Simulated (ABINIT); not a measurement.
## Convergence study of shifted k-point meshes for GaN (R3m, 2 atoms in the cell)

```xyz
2
Lattice="0.0000 2.2487 2.2487 2.2487 0.0000 2.2487 2.2487 2.2487 0.0000" Properties=species:S:1:pos:R:3 pbc="T T T"
Ga     0.0289     0.0289     0.0289
N      1.1243     1.1243     1.1243
```

Level of theory: PBE, norm-conserving pseudopotentials (PseudoDojo nc-sr-05 PBE standard) (plane waves; ABINIT 10.0.3).

Base settings: pseudos = [Ga.upf, N.upf]; ecut = 42 Ha; ixc = 11; occopt = 3; tsmear = 0.02 eV; ngkpt = 5 5 5; nshiftk = 1; shiftk = 0 0 0; potentials = PseudoDojo nc-sr-05 PBE standard; nband = 14.

In this ladder: shiftk = 0.5 0.5 0.5.

The count of work is k-points × plane waves × bands × iterations; it is no time. Core times come from one kind of shared machine, to one figure; runs under 30 s give none.

The starting cell has typed, rounded lattice constants, without a prior relaxation at this level. Its lattice was rescaled by up to half a per cent. One atom was moved a little off its site on purpose. In the base run, with a pressure of about 7 GPa the cell is away from its equilibrium volume at this level.

Steps (ngkpt): 2 2 2; 3 3 3; 4 4 4; 5 5 5; 6 6 6; 7 7 7; 8 8 8; 9 9 9; 10 10 10; 12 12 12; 15 15 15; 18 18 18.

Question: What is the coarsest ngkpt that holds the free energy within 1 meV/atom of the last step, with all finer ones?

Answer: 3 3 3, at 0.010 of the last step's count of work; the step before is off by 23 meV/atom.

Question: What is the coarsest ngkpt that holds the pressure within 0.1 GPa of the last step, with all finer ones?

Answer: 3 3 3, at 0.010 of the last step's count of work; the step before is off by 0.14 GPa.

Question: What is the coarsest ngkpt that holds the forces within 0.005 eV/Å of the last step, with all finer ones?

Answer: 5 5 5, at 0.033 of the last step's count of work; the step before is off by 0.010 eV/Å.

| ngkpt | free energy less the last step's (meV/atom) | pressure (GPa) | largest difference of a force vector from the last step's (eV/Å) | count of work / last | core time / last (rough) |
|---|---|---|---|---|---|
| 2 2 2 | 22.69 | 6.90 | 0.469 | 0.0035 | – |
| 3 3 3 | 0.64 | 6.77 | 0.053 | 0.010 | – |
| 4 4 4 | -0.10 | 6.75 | 0.010 | 0.017 | – |
| 5 5 5 | -0.01 | 6.75 | 0.000 | 0.033 | – |
| 6 6 6 | 0.02 | 6.75 | 0.001 | 0.049 | – |
| 7 7 7 | 0.02 | 6.75 | 0.001 | 0.077 | 0.10 |
| 8 8 8 | 0.01 | 6.75 | 0.000 | 0.11 | 0.1 |
| 9 9 9 | 0.01 | 6.75 | 0.000 | 0.15 | 0.2 |
| 10 10 10 | 0.00 | 6.75 | 0.000 | 0.19 | 0.2 |
| 12 12 12 | 0.00 | 6.75 | 0.000 | 0.32 | 0.4 |
| 15 15 15 | 0.00 | 6.75 | 0.000 | 0.60 | 0.6 |
| 18 18 18 | 0.00 | 6.75 | 0.000 | 1.0 | 1 |
